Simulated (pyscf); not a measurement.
F–GeH₃ + H₂B–NH₂ → H₂B–NH–GeH₃ + hydrogen fluoride (HF), a four-centre exchange (singlet surface; F–Ge, H–N broken, Ge–N, F–H formed). Optimised with ωB97X-D3(BJ)/def2-SVP in PySCF. Energies in kJ/mol from the separated reactants.

Small-basis levels: PySCF, no dispersion term, spherical d functions. AM1 to PM7: differences of heats of formation from MOPAC, which are fitted to 298 K values and so differ in kind from electronic energies by zero-point and thermal terms. Cost: rough CPU time at the saddle relative to B3LYP/6-31G*+LANL2DZ, from one job on a shared machine.

| level | barrier | reaction energy | cost |
|---|---|---|---|
| HF/3-21G | 170.1 | +93.8 | 0.09 |
| PBE/6-31G*+LANL2DZ | 127.2 | +92.7 | 1 |
| B3LYP/LANL2DZ | (withheld) | +81.9 | 0.9 |
| B3LYP/6-31G*+LANL2DZ | 156.1 | +99.5 | 1 |
| M06-2X/6-31G*+LANL2DZ | 139.6 | +77.8 | 2 |
| PBE/def2-SVP | 126.7 | +80.4 | 3 |
| PM7 | 207.4 | -26.0 | – |
| ωB97M-D3(BJ)/def2-TZVP | (withheld) | +63.9 | – |

What belongs in the gaps?


- B3LYP/LANL2DZ, barrier: 138.1
- ωB97M-D3(BJ)/def2-TZVP, barrier: 150.1

Against the last row the barrier runs from -23.4 (PBE/def2-SVP) to +57.3 kJ/mol (PM7). ωB97M-D3(BJ)/def2-TZVP has limits of its own. On the product side the descent ends in a complex, 23.1 kJ/mol under the separated species and 107.9 kJ/mol under the saddle at ωB97X-D3(BJ)/def2-TZVP. One saddle was located; it need not be the lowest between these sides. In the def2 sets elements up to Kr have no core potential.
